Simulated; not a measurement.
# Amorphous SiCO: valence band and core levels

How wide do site differences make the core lines of amorphous SiCO?

Program: an electronic-structure code. Level of theory: DFT, LDA, plane-wave PAW, scalar-relativistic; PAW set soft_1. Results are calculated unless marked as measured.

Most raw output is cut from this account.

## (1) The structure

The cell holds 42 atoms: 14 Si, 14 O and 14 C. Its edges and angles: a = 8.400 Å, b = 8.400 Å, c = 8.400 Å, α = 90.0°, β = 90.0°, γ = 90.0°. How the cell was made: glass; density 2.2 g/cm³; hottest run set to 3500 K; random start, relaxed, three short dynamics runs, relaxed.

## (2) Relaxation

Random starting positions are first pushed apart, with loose settings.

File input.yaml:

```yaml
crystal:
  lattice:
    - [8.400328157, 0.0, 0.0]
    - [0.0, 8.400328157, 0.0]
    - [0.0, 0.0, 8.400328157]
  atoms:
    - { symbol: Si, position: [0.5381643515, 0.3432708698, 0.3690672398] }
    - { symbol: Si, position: [0.3744967656, 0.9874449902, 0.6327562726] }
    - { symbol: Si, position: [0.6743239305, 0.3299634554, 0.6799176612] }
    - { symbol: Si, position: [0.1229723749, 0.051729232, 0.8501913468] }
    - { symbol: Si, position: [0.7852109593, 0.048083487, 0.2074392662] }
    - { symbol: Si, position: [0.1222823988, 0.1863363187, 0.4972679127] }
    - { symbol: Si, position: [0.7594665768, 0.5398572043, 0.1068800786] }
    - { symbol: Si, position: [0.8869644908, 0.4541357016, 0.5392471125] }
[... 30 atom lines left out ...]
    - { symbol: C, position: [0.1834717959, 0.7263611843, 0.4804130699] }
    - { symbol: C, position: [0.4068181151, 0.1719382064, 0.1149877032] }
    - { symbol: C, position: [0.1214584125, 0.6404453152, 0.3150130803] }
    - { symbol: C, position: [0.0615139868, 0.7635604687, 0.6743645363] }
kpoints:
  mp_grid: { grid: [1, 1, 1] }
scf:
  occupations: { method: fermi_dirac, width: 0.1 }
  n_extra_bands: 27
hamiltonian:
  xc: lda
  pseudopotentials: { kind: paw, paw: { folder: soft_1 }, xc_functional: pbe }
output:
  forces: true
basis:
  ecutwfc: 320
relax:
  f_tol: 0.2
  max_steps: 25
```

Run with:

```console
$ dft run input.yaml --threads 8 --pin off --max-ram 23552MiB --backend cpu --events-out ev --progress --plain --runs-dir out
```

The job ended after 20 s (8 threads of Arm Neoverse V2, shared host; peak memory 0.42 GiB).

The run stopped before the relaxation met all its tests.

The program's message: “Error: geometry relaxation did not converge after 25 steps: max|allowed force component| = 2.81e0 eV/Å (threshold 2.0e-1). Raise `relax.max_steps` over both its present limit and 25, loosen `relax.f_t …”

## (3) Dynamics at 3500 K

A short run with the thermostat set to 3500 K, starting from rest and too brief to equilibrate, lets the random network rearrange; the cutoff and mesh are cut down, since only a plausible structure is wanted. It starts from the last accepted geometry of the run before, which hadn't met its force target.

File input.yaml:

```yaml
crystal:
  lattice:
    - [8.400328157, 0.0, 0.0]
    - [0.0, 8.400328157, 0.0]
    - [0.0, 0.0, 8.400328157]
  atoms:
    - { symbol: Si, position: [0.49463925, 0.3274834, 0.27550698] }
    - { symbol: Si, position: [0.48136536, 0.92286145, 0.48006446] }
    - { symbol: Si, position: [0.64784755, 0.47234583, 0.67034274] }
    - { symbol: Si, position: [0.23748882, 0.06760676, 0.79112326] }
    - { symbol: Si, position: [0.85614036, -0.08188323, 0.29005819] }
    - { symbol: Si, position: [0.12646387, 0.08941103, 0.52427297] }
    - { symbol: Si, position: [0.71533336, 0.4977602, 0.06169783] }
    - { symbol: Si, position: [0.9539394, 0.52347788, 0.51424277] }
[... 30 atom lines left out ...]
    - { symbol: C, position: [0.18455672, 0.678878, 0.45739094] }
    - { symbol: C, position: [0.37601174, 0.2644361, 0.10566409] }
    - { symbol: C, position: [0.19320638, 0.64225622, 0.31298111] }
    - { symbol: C, position: [0.10675095, 0.66235805, 0.60690974] }
kpoints:
  mp_grid: { grid: [1, 1, 1] }
scf:
  occupations: { method: fermi_dirac, width: 0.1 }
  n_extra_bands: 27
hamiltonian:
  xc: lda
  pseudopotentials: { kind: paw, paw: { folder: soft_1 }, xc_functional: pbe }
output:
  forces: true
basis:
  ecutwfc: 320
md:
  timestep: 1.5
  n_steps: 495
  ensemble: nvt_langevin
  temperature: 3500
  seed: 2
```

The job ended after 6.5 min (8 threads; peak memory 0.46 GiB).

Rows from the run:

```tsv
time (fs)	T (K)	potential (meV/atom)
0.0	0	0.0
49.5	1291	165.2
99.0	2375	268.6
148.5	2491	320.6
198.0	2259	423.9
247.5	2466	481.6
297.0	3334	410.7
346.5	2970	451.0
396.0	3464	448.9
445.5	3442	392.9
495.0	3614	383.4
544.5	3307	396.6
594.0	3046	387.2
643.5	3332	406.8
693.0	3686	446.1
742.5	4392	506.9
```

Mean square displacement at the end: Si 3.1 Å², O 4.0 Å², C 3.5 Å².

The pair distribution g(r) has structure finer than the step of the table below, so its rows give means over 0.25 Å, whole bins alone (the curve runs from 0.0368 to 5.84 Å). Peaks (Å: height): Si–Si 2.462: 2.16, 3.197: 3.28, 4.153: 2.56, 5.182: 2.10; Si–O 1.654: 5.24, 2.683: 0.796, 3.050: 1.45, 4.594: 1.42; Si–C 1.654: 1.80, 1.874: 2.80, 2.242: 1.55, 2.830: 1.84; O–O 2.242: 1.95, 2.462: 2.29, 3.638: 1.79, 4.520: 1.60; O–C 1.066: 1.44, 1.360: 3.32, 2.756: 1.45, 4.888: 1.54.

From the last frames. The pair distribution g(r) by r; means over each step:

```tsv
r (Å)	Si–Si	Si–O	Si–C	O–O	O–C
0.75	0	0	0	0	0
1.00	0	0	0	0	0.494
1.25	0	0	0	0	2.19
1.50	0	2.33	0.277	0	1.18
1.75	0	2.81	1.95	0	0.0552
2.00	0	0.828	1.51	0.0315	0.255
2.25	0.229	0.224	0.959	0.986	0.199
2.50	1.38	0.437	0.882	1.35	0.736
2.75	1.28	0.590	1.28	0.992	1.35
3.00	1.36	1.23	1.03	0.903	1.30
3.25	1.83	1.28	0.886	0.767	0.981
3.50	0.541	1.21	0.792	0.890	1.10
3.75	0.626	1.14	0.960	1.16	1.16
4.00	0.856	0.769	1.13	0.724	1.12
4.25	1.21	0.785	0.919	0.921	0.838
4.50	1.02	1.12	0.949	1.23	1.09
4.75	0.744	0.765	0.980	1.11	1.07
5.00	1.03	0.965	1.26	1.07	1.23
5.25	1.27	0.965	0.909	1.27	0.878
5.50	0.988	0.956	0.878	0.886	0.891
```

Beyond half the shortest lattice vector, 4.2 Å, g(r) counts periodic images.

A gap read on the k-mesh alone can miss the band edges.

This step gave:

| Property | Result |
| --- | --- |
| free energy | -19650.1613 eV |
| energy at zero smearing | -19649.9598 eV |
| smearing term TS | 0.4030 eV |
| Fermi energy | 4.822 eV |
| symmetry operations | 1 |
| gap on the k-mesh | 0.1180 eV |

## (4) Dynamics at 1925 K

A short run with the thermostat set to 1925 K, starting from rest and too brief to equilibrate, lets it settle further; the cutoff and mesh are cut down, since only a plausible structure is wanted.

File input.yaml:

```yaml
crystal:
  lattice:
    - [8.400328157, 0.0, 0.0]
    - [0.0, 8.400328157, 0.0]
    - [0.0, 0.0, 8.400328157]
  atoms:
    - { symbol: Si, position: [0.4278969679, 0.4725205727, 0.1940169792] }
    - { symbol: Si, position: [0.3558071755, 1.0823912008, 0.4075101862] }
    - { symbol: Si, position: [0.6807449153, 0.5361120439, 0.6587504159] }
    - { symbol: Si, position: [0.0182065221, 0.1942033482, 0.7685871865] }
    - { symbol: Si, position: [0.8217664145, -0.0500755767, 0.2464188682] }
    - { symbol: Si, position: [-0.0119908481, 0.0488108682, 0.4995818366] }
    - { symbol: Si, position: [0.6758705243, 0.6690339492, 0.106484754] }
    - { symbol: Si, position: [1.001304951, 0.897952563, 0.7380724164] }
[... 30 atom lines left out ...]
    - { symbol: C, position: [0.1740858009, 0.6922041419, 0.1250734407] }
    - { symbol: C, position: [0.3757554005, 0.4435314722, -0.1474002776] }
    - { symbol: C, position: [0.2994636759, 0.6784945925, 0.2252948483] }
    - { symbol: C, position: [0.1665179943, 0.7603172378, 0.6997555263] }
kpoints:
  mp_grid: { grid: [1, 1, 1] }
scf:
  occupations: { method: fermi_dirac, width: 0.1 }
  n_extra_bands: 27
hamiltonian:
  xc: lda
  pseudopotentials: { kind: paw, paw: { folder: soft_1 }, xc_functional: pbe }
output:
  forces: true
basis:
  ecutwfc: 320
md:
  timestep: 1.5
  n_steps: 396
  ensemble: nvt_langevin
  temperature: 1925
  seed: 2
```

Elapsed: 4.9 min, on 8 threads; peak memory 0.45 GiB; 31 min of CPU time.

The trajectory, sampled:

```tsv
time (fs)	T (K)	potential (meV/atom)
0.0	0	0.0
39.0	2116	-228.7
79.5	2104	-257.6
118.5	1918	-268.9
159.0	2082	-364.9
198.0	1924	-322.0
237.0	1765	-328.7
277.5	1925	-304.9
316.5	1888	-299.1
357.0	2081	-376.5
396.0	1864	-429.0
435.0	2270	-516.2
475.5	1947	-495.7
514.5	2089	-509.4
555.0	1681	-482.1
594.0	1910	-550.4
```

Mean square displacement at the end: Si 1.2 Å², O 0.96 Å², C 1.5 Å².

The pair distribution g(r) has structure finer than the step of the table below, so its rows give means over 0.25 Å, whole bins alone (the curve runs from 0.0368 to 5.84 Å). Peaks (Å: height): Si–Si 2.389: 2.15, 2.756: 2.26, 3.124: 2.35, 3.565: 2.06; Si–O 1.654: 6.43, 1.801: 4.80, 3.197: 1.36, 4.006: 1.56; Si–C 1.948: 6.36, 2.903: 2.14, 4.520: 1.52, 5.623: 1.51; O–O 2.242: 2.44, 2.609: 2.64, 3.638: 1.86, 4.961: 1.56; O–C 1.139: 2.21, 1.286: 4.20, 2.756: 2.10, 2.977: 2.12.

From the last frames. The pair distribution g(r) by r; means over each step:

```tsv
r (Å)	Si–Si	Si–O	Si–C	O–O	O–C
0.75	0	0	0	0	0
1.00	0	0	0	0	0.261
1.25	0	0	0	0	2.09
1.50	0	2.71	0.0401	0	0.915
1.75	0	3.91	1.95	0	0.363
2.00	0	0.0105	3.83	0	0.0351
2.25	0.257	0.230	0.936	0.759	0.403
2.50	1.13	0.519	0.519	1.14	0.773
2.75	1.59	0.407	1.27	1.42	1.75
3.00	1.44	0.940	1.28	0.751	1.48
3.25	1.48	1.09	0.666	1.00	1.43
3.50	1.19	0.966	0.803	0.965	0.988
3.75	0.492	1.04	0.756	1.32	1.12
4.00	1.01	1.08	1.14	1.05	1.38
4.25	0.559	1.17	0.950	0.949	0.956
4.50	0.890	1.33	1.12	1.05	0.631
4.75	1.27	1.02	0.705	0.691	0.661
5.00	1.15	0.791	0.734	0.983	0.848
5.25	0.725	0.996	0.923	0.854	1.03
5.50	0.927	1.24	0.977	1.18	0.882
```

Beyond half the shortest lattice vector, 4.2 Å, g(r) counts periodic images.

Numbers from this step:

```
free energy             : -19673.2766 eV
energy at zero smearing : -19673.2149 eV
smearing term TS        : 0.1235 eV
Fermi energy            : 5.254 eV
gap on the k-mesh       : 0.5044 eV
```

## (5) Dynamics at 300 K

A short run with the thermostat set to 300 K, starting from rest and too brief to equilibrate, lets it settle further; the cutoff and mesh are cut down, since only a plausible structure is wanted.

File input.yaml:

```yaml
crystal:
  lattice:
    - [8.400328157, 0.0, 0.0]
    - [0.0, 8.400328157, 0.0]
    - [0.0, 0.0, 8.400328157]
  atoms:
    - { symbol: Si, position: [0.3576513163, 0.5593376632, 0.1819798667] }
    - { symbol: Si, position: [0.2637844513, 1.343350215, 0.6060554518] }
    - { symbol: Si, position: [0.5925572867, 0.5643261812, 0.6608122064] }
    - { symbol: Si, position: [0.0004170482, 0.2526939626, 0.7984354467] }
    - { symbol: Si, position: [0.7872954117, 0.0749423558, 0.1718820182] }
    - { symbol: Si, position: [0.0704423891, 0.0260408883, 0.4140604914] }
    - { symbol: Si, position: [0.7013243831, 0.6886053615, 0.1122930611] }
    - { symbol: Si, position: [0.9365640359, 0.9893515119, 0.7112298664] }
[... 30 atom lines left out ...]
    - { symbol: C, position: [0.1308682044, 0.8319207565, 0.2264435155] }
    - { symbol: C, position: [0.3803949201, 0.3381586873, -0.1883115906] }
    - { symbol: C, position: [0.1856601839, 0.6952505219, 0.2007630815] }
    - { symbol: C, position: [0.0626304561, 0.8159137846, 0.7974609526] }
kpoints:
  mp_grid: { grid: [1, 1, 1] }
scf:
  occupations: { method: fermi_dirac, width: 0.1 }
  n_extra_bands: 27
hamiltonian:
  xc: lda
  pseudopotentials: { kind: paw, paw: { folder: soft_1 }, xc_functional: pbe }
output:
  forces: true
basis:
  ecutwfc: 320
md:
  timestep: 1.5
  n_steps: 264
  ensemble: nvt_langevin
  temperature: 300
  seed: 2
```

Elapsed: 2.5 min, on 8 threads; peak memory 0.44 GiB.

The trajectory, sampled:

```tsv
time (fs)	T (K)	potential (meV/atom)
0.0	0	0.0
27.0	801	-120.1
52.5	738	-149.1
79.5	651	-164.7
105.0	601	-170.2
132.0	476	-181.2
159.0	428	-191.5
184.5	378	-191.5
211.5	387	-198.0
237.0	375	-197.8
264.0	342	-196.3
291.0	371	-205.3
316.5	345	-205.3
343.5	277	-202.6
369.0	292	-207.2
396.0	293	-209.8
```

Mean square displacement at the end: Si 0.15 Å², O 0.36 Å², C 0.16 Å².

From the last frames. Pair distribution g(r) against r; read off at these points:

```tsv
r (Å)	Si–Si	Si–O	Si–C	O–O	O–C
0.04	0	0	0	0	0
0.26	0	0	0	0	0
0.48	0	0	0	0	0
0.70	0	0	0	0	0
0.99	0	0	0	0	0
1.21	0	0	0	0	0.556
1.43	0	0	0	0	0.797
1.65	0	15.1	0	0	0
1.87	0	0	7.22	0	0
2.09	0	0	1.21	0.933	0
2.39	0.717	0	0	0	1.22
2.61	1.56	0.0601	0.601	4.81	0
2.83	0.307	0.869	1.84	1.02	1.89
2.98	4.16	1.39	1.57	0.462	2.86
3.05	2.29	0.264	1.23	0.704	1.41
3.27	0.995	0.956	0.689	1.84	1.61
3.49	1.14	1.21	0.974	0.537	2.01
3.79	0.457	1.17	1.03	1.31	1.03
4.01	0.714	1.48	0.587	1.22	1.10
4.23	1.51	1.72	2.02	0.962	0.756
4.45	0.869	1.35	0.911	1.57	0.911
4.59	1.55	1.11	1.12	1.82	0.718
4.67	0.864	0.564	0.564	0.864	1.28
4.89	0.822	1.13	1.54	1.13	0.651
5.18	0.549	1.07	0.808	0.457	0.869
5.40	0.449	1.50	0.855	0.757	1.25
5.55	1.99	0.864	1.36	0.638	1.17
5.62	1.55	1.11	0.958	1.04	1.39
5.84	1.03	0.659	1.22	0.959	1.17
```

Beyond half the shortest lattice vector, 4.2 Å, g(r) counts periodic images.

Numbers from this step:

| Quantity | Value |
| --- | --- |
| free energy | -19682.0873 eV |
| energy at zero smearing | -19682.0697 eV |
| smearing term TS | 0.03519 eV |
| Fermi energy | 4.967 eV |
| gap by band count | 0.8441 eV |

## (6) Relaxation

The quenched cell is relaxed to a local minimum.

File input.yaml:

```yaml
crystal:
  lattice:
    - [8.400328157, 0.0, 0.0]
    - [0.0, 8.400328157, 0.0]
    - [0.0, 0.0, 8.400328157]
  atoms:
    - { symbol: Si, position: [0.3543938351, 0.5674391602, 0.1231599288] }
    - { symbol: Si, position: [0.2526178513, 1.3040683719, 0.5681912485] }
    - { symbol: Si, position: [0.5894152943, 0.5462170669, 0.6576272756] }
    - { symbol: Si, position: [-0.0065617991, 0.27450197, 0.7776495918] }
    - { symbol: Si, position: [0.7476306701, 0.0780500767, 0.2098064722] }
    - { symbol: Si, position: [0.0414173161, 0.0208371273, 0.3891068928] }
    - { symbol: Si, position: [0.6617608225, 0.7362263324, 0.119329473] }
    - { symbol: Si, position: [0.9016915944, 0.9773395128, 0.7473793916] }
[... 30 atom lines left out ...]
    - { symbol: C, position: [0.1020477482, 0.8320768788, 0.2190706095] }
    - { symbol: C, position: [0.3844727637, 0.3066536649, -0.2422420222] }
    - { symbol: C, position: [0.2006525249, 0.7249046412, 0.1702446646] }
    - { symbol: C, position: [0.0215631452, 0.8183946648, 0.8492439182] }
kpoints:
  mp_grid: { grid: [2, 2, 2] }
scf:
  occupations: { method: fermi_dirac, width: 0.03 }
  n_extra_bands: 29
hamiltonian:
  xc: lda
  pseudopotentials: { kind: paw, paw: { folder: soft_1 }, xc_functional: pbe }
output:
  forces: true
relax:
  f_tol: 0.05
  max_steps: 60
```

Run time: 85 s. Hardware: 8 threads; peak memory 2.8 GiB.

Step by step:

```tsv
step	energy less that of the first step (eV)	largest force component (eV/Å)
1	0.0000	2.2158
2	-1.0101	1.4867
3	-1.3722	1.1647
4	-1.4421	0.5106
5	-1.5560	0.1859
6	-1.5712	0.1238
7	-1.5486	0.3719
8	-1.5834	0.1083
9	-1.5910	0.1101
10	-1.5908	0.4505
11	-1.5910	0.1102
12	-1.5908	0.4520
13	-1.5956	0.0711
14	-1.5980	0.0798
15	-1.6019	0.0792
16	-1.6052	0.1874
17	-1.6088	0.1630
18	-1.6083	0.5244
19	-1.6113	0.0717
20	-1.6019	0.3322
21	-1.5855	0.4337
22	-1.6130	0.0299
```

Relaxation steps 7, 10, 12, 18, 20, 21 were tried and not accepted.

The atoms that moved most (Å):

```tsv
atom	dx	dy	dz	length
C36	-0.170	-0.478	-0.101	0.517
O26	0.201	-0.268	0.019	0.336
O17	0.057	0.111	-0.263	0.291
O28	-0.011	-0.091	-0.263	0.279
Si1	0.034	0.001	0.205	0.208
O25	0.147	-0.033	0.138	0.204
O19	-0.093	0.107	0.129	0.192
O20	-0.127	-0.116	0.083	0.191
```

This step gave:

```
free energy             : -19686.8610 eV
energy at zero smearing : -19686.8597 eV
smearing term TS        : 0.002696 eV
Fermi energy            : 4.790 eV
gap by band count       : 0.2434 eV
```

The relaxation ends 38 meV an atom lower, with a largest force component of 0.030 eV/Å.

(Part 1 of 2 ends here.)

[Logs are printed without paths, hosts, clocks, repeated set-up lines and the standing remarks that a program may print on its own settings, such as how far it seeks lower states.]

[Hosts, paths, dates, database ids (printed as entryN), source tags and the programs' standing remarks are cut or masked in the printed files.]

[Maps of the electrostatic potential energy from the program leave out the sawtooth potential of an applied field or a dipole correction, so their vacuum need not be flat; work functions include it.]
